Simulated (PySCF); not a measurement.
Gas-phase reaction: 2 SnF₃ + 2 ClF ⇌ 2 SnF₄ + Cl₂

Method: PySCF energies plus ideal-gas RRHO corrections (1 bar). † marks an energy on the PBE0/def2-TZVP geometry and frequencies; other levels use their own. MP2 freezes the core. Open shells (unrestricted): SnF₃ (multiplicity 2); the rest are closed-shell singlets. Sn: scalar-relativistic def2 core potential, no spin-orbit coupling. SnF₃: computed as isolated molecules; such fragments, hydroxides, amides, oligomers or adducts are transient or little studied in the gas. MP2 isn't extrapolated to the basis-set limit; its ΔH°(298 K) is -660.8 kJ in def2-SVP and -666.6 kJ in def2-TZVPP. The harmonic model lacks anharmonicity and excited electronic states, which grow with temperature; levels with a mode under 35 cm⁻¹ are left out.

ΔH° and ΔS° at 298 K: BLYP/def2-TZVP† -527 kJ, -195 J/K; M06-2X/def2-TZVP† -624 kJ, -195 J/K; MP2/def2-SVP† -661 kJ, -195 J/K; PBE/def2-SVP -542 kJ, -194 J/K.

Question: With the heat capacities included, give log10 K (1 bar) at 600, 1000, 1200, 1400, 1800 K from BLYP/def2-TZVP†, M06-2X/def2-TZVP†, MP2/def2-SVP†, PBE/def2-SVP.

Answer: 
```csv
T (K),BLYP/def2-TZVP†,M06-2X/def2-TZVP†,MP2/def2-SVP†,PBE/def2-SVP
600,35.8,44.2,47.4,37.1
1000,17.6,22.6,24.5,18.4
1200,13.1,17.2,18.9,13.8
1400,9.8,13.4,14.8,10.5
1800,5.6,8.4,9.5,6.1
```
